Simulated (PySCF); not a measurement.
C2H8AlAsO2 (SMILES C[O][Al]([AsH2])[O]C), singlet, geometry from GFN2-xTB (such geometries of metal compounds can be far from the true shape), with bond 8-6 at 1.4 times its length; CASSCF(2,3)/STO-3G in PySCF.

Here is a job for PySCF.
```python
from pyscf import gto, scf, mcscf, mp
import numpy

mol = gto.M(
    atom='''
Al   -0.27522976   -0.37379166   -0.30059058
As    0.96571950    1.24522868    0.94373330
H     0.83102997    0.37871203    2.17057518
H    -0.32930654    1.92819142    1.30552448
O    -1.44656548    0.23146835   -1.30974127
C    -2.44637820    0.65443434   -2.18843536
H    -3.17655532    1.26761875   -1.65346571
H    -1.83007388    1.48731177   -3.31456541
H    -2.95952881   -0.20563455   -2.62556025
O     0.15451440   -1.96039702   -0.06741298
C     0.45717179   -3.31729799    0.06625477
H     1.46066803   -3.51362539   -0.31993095
H     0.42120367   -3.60412636    1.12068486
H    -0.26045945   -3.92512647   -0.49021783
''',
    basis='sto-3g',
    verbose=4,
)

mf = scf.RHF(mol)
mf.kernel()
mc = mcscf.CASSCF(mf, 3, 2)
mc.fix_spin_(ss=0.0)
noons, natorbs = mcscf.addons.make_natural_orbitals(mp.MP2(mf).run())
mc.kernel(natorbs)
occ = numpy.linalg.eigvalsh(mc.fcisolver.make_rdm1(mc.ci, mc.ncas, mc.nelecas))[::-1]
ss = mc.fcisolver.spin_square(mc.ci, mc.ncas, mc.nelecas)[0]
print('natural occupations', occ.round(4), ' <S^2>', round(ss, 4))
```

Output, abridged:

```
PySCF version 2.14.0

[INPUT] verbose = 4
[INPUT] num. atoms = 14
[INPUT] num. electrons = 82
[INPUT] charge = 0
[INPUT] spin (= nelec alpha-beta = 2S) = 0
[INPUT] symmetry False subgroup None
[INPUT] Mole.unit = angstrom
[INPUT] Symbol           X                Y                Z      unit          X                Y                Z       unit  Magmom
[...]
nuclear repulsion = 485.575370814761
number of shells = 33
number of NR pGTOs = 165
number of NR cGTOs = 55
basis = sto-3g
ecp = {}

******** <class 'pyscf.scf.hf.RHF'> ********
method = RHF
initial guess = minao
damping factor = 0
level_shift factor = 0
DIIS = <class 'pyscf.scf.diis.CDIIS'>
diis_start_cycle = 1
diis_space = 8
diis_damp = 0
SCF conv_tol = 1e-09
SCF conv_tol_grad = None
SCF max_cycles = 50
direct_scf = True
direct_scf_tol = 1e-13
Set gradient conv threshold to 3.16228e-05
Initial guess from minao.
init E= -2672.58159207018
[...]
cycle= 1 E= -2675.21899070363  delta_E= -2.64  |g|= 0.753  |ddm|= 4.42
[...]
cycle= 2 E= -2675.42483870124  delta_E= -0.206  |g|= 0.187  |ddm|= 1.31
[...]
cycle= 3 E= -2675.43662215528  delta_E= -0.0118  |g|= 0.0374  |ddm|= 0.28
[...]
cycle= 4 E= -2675.43737685468  delta_E= -0.000755  |g|= 0.008  |ddm|= 0.0751
[...]
cycle= 5 E= -2675.43742375309  delta_E= -4.69e-05  |g|= 0.00174  |ddm|= 0.0222
[...]
cycle= 6 E= -2675.43742571523  delta_E= -1.96e-06  |g|= 0.000425  |ddm|= 0.00417
[...]
cycle= 7 E= -2675.43742584876  delta_E= -1.34e-07  |g|= 9.06e-05  |ddm|= 0.00123
[...]
cycle= 8 E= -2675.43742585393  delta_E= -5.17e-09  |g|= 2.22e-05  |ddm|= 0.000233
[...]
cycle= 9 E= -2675.43742585438  delta_E= -4.52e-10  |g|= 4.49e-06  |ddm|= 8.26e-05
[...]
Extra cycle  E= -2675.43742585439  delta_E= -5.91e-12  |g|= 1.84e-06  |ddm|= 1.02e-05
converged SCF energy = -2675.43742585439

******** <class 'pyscf.mp.mp2.RMP2'> ********
nocc = 41, nmo = 55
E(RMP2) = -2675.68739660492  E_corr = -0.249970750533213
E(SCS-RMP2) = -2675.7061799332  E_corr = -0.268754078805993
E_corr(same-spin) = -0.0360124867313809
E_corr(oppo-spin) = -0.213958263801832

******** <class 'pyscf.mcscf.mc1step.CASSCF'> ********
CAS (1e+1e, 3o), ncore = 40, nvir = 12
max_cycle_macro = 50
max_cycle_micro = 4
conv_tol = 1e-07
conv_tol_grad = None
orbital rotation max_stepsize = 0.02
orbital rotation threshold for CI restart = 0.01
augmented hessian ah_max_cycle = 30
augmented hessian ah_conv_tol = 1e-12
augmented hessian ah_linear dependence = 1e-14
augmented hessian ah_level shift = 1e-08
augmented hessian ah_start_tol = 2.5
augmented hessian ah_start_cycle = 3
augmented hessian ah_grad_trust_region = 3
kf_trust_region = 3
kf_interval = 4
ci_response_space = 4
ci_grad_trust_region = 3
with_dep4 0
natorb = False
canonicalization = True
sorting_mo_energy = False
ao2mo_level = 2
internal_rotation = False
******** <class 'pyscf.fci.addons.SpinPenaltyFCISolver'> ********
max. cycles = 50
conv_tol = 1e-08
davidson only = True
linear dependence = 1e-12
level shift = 0.001
max iter space = 12
nroots = 1
pspace_size = 400
spin = None
CASCI E = -2675.47324065083  S^2 = 0.0000000
Set conv_tol_grad to 0.000316228
macro iter   1 ( 21 JK    4 micro), CASSCF E = -2675.47667806328  dE = -3.43741245e-03  S^2 = 0.0000000
               |grad[o]|=0.0209  |grad[c]|=0.0078  |ddm|=0.0102  |maxRot[o]|=0.221
macro iter   2 ( 21 JK    4 micro), CASSCF E = -2675.47674561225  dE = -6.75489696e-05  S^2 = 0.0000000
               |grad[o]|=0.00287  |grad[c]|=0.00147  |ddm|=0.000331  |maxRot[o]|=0.305
macro iter   3 ( 21 JK    4 micro), CASSCF E = -2675.47682091286  dE = -7.53006079e-05  S^2 = 0.0000000
               |grad[o]|=0.00146  |grad[c]|=0.00148  |ddm|=0.000338  |maxRot[o]|=0.308
macro iter   4 ( 21 JK    4 micro), CASSCF E = -2675.47686124206  dE = -4.03292015e-05  S^2 = 0.0000000
               |grad[o]|=0.000938  |grad[c]|=0.000333  |ddm|=0.0003  |maxRot[o]|=0.212
macro iter   5 ( 13 JK    3 micro), CASSCF E = -2675.47687041923  dE = -9.17716579e-06  S^2 = 0.0000000
               |grad[o]|=0.000462  |grad[c]|=2.21e-05  |ddm|=0.000212  |maxRot[o]|= 0.12
macro iter   6 (  1 JK    1 micro), CASSCF E = -2675.47687041928  dE = -5.27506927e-11  S^2 = 0.0000000
               |grad[o]|=2.45e-05  |grad[c]|=7.11e-06  |ddm|=7.93e-06  |maxRot[o]|=    0
1-step CASSCF converged in   6 macro ( 98 JK  20 micro) steps
CASSCF canonicalization
Density matrix diagonal elements [1.91448744e+00 8.46781047e-02 8.34459552e-04]
CASSCF energy = -2675.47687041928
CASCI E = -2675.47687041928  E(CI) = -1.40401526030928  S^2 = 0.0000000
natural occupations [1.9146e+00 8.5300e-02 2.0000e-04]  <S^2> 0.0
```
